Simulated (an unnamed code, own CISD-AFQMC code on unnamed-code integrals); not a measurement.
HSi, SMILES `[SiH+]` (excited triplet) (charge 1, multiplicity 3). This triplet is an excited state, 2.27 eV above the relaxed singlet at the level composite: frozen-core CCSD(T) with HF/cc-pV5Z and the correlation energy extrapolated as X^-3 from cc-pVQZ and cc-pV5Z, plus full CI minus CCSD(T) in cc-pVDZ // B3LYP-D3(BJ)/def2-TZVP (unnamed code).

Cartesian coordinates (Å):
```xyz
2

Si     0.7790     0.0000     0.0000
H     -0.7790     0.0000     0.0000
```
Charge +1, spin multiplicity 3.

Frozen-core energies in cc-pVDZ from the unnamed code at a geometry from B3LYP-D3(BJ)/def2-TZVP; the HF reference has <S^2> = 2.02 and the T1 diagnostic is 0.025.

```csv
level,energy (Ha)
HF,-289.09737
MP2,-289.13760
CCSD,-289.15544
CCSD(T),-289.15661
```

Q: Estimate the energies of CCSDT, phaseless AFQMC, CISD trial (own CISD-AFQMC code on the unnamed code integrals; ±0.06 mHa) and CCSDT(Q), and give each level's difference from CCSDT(Q).

A: 
```tsv
level	energy (Ha)	difference from CCSDT(Q) (mHa)
MP2	-289.13760	19.54
CCSD	-289.15544	1.70
CCSD(T)	-289.15661	0.54
CCSDT	-289.15713	0.01
phaseless AFQMC, CISD trial (own CISD-AFQMC code on the unnamed code integrals; ±0.06 mHa)	-289.15697	0.17
CCSDT(Q)	-289.15714	0.00
```
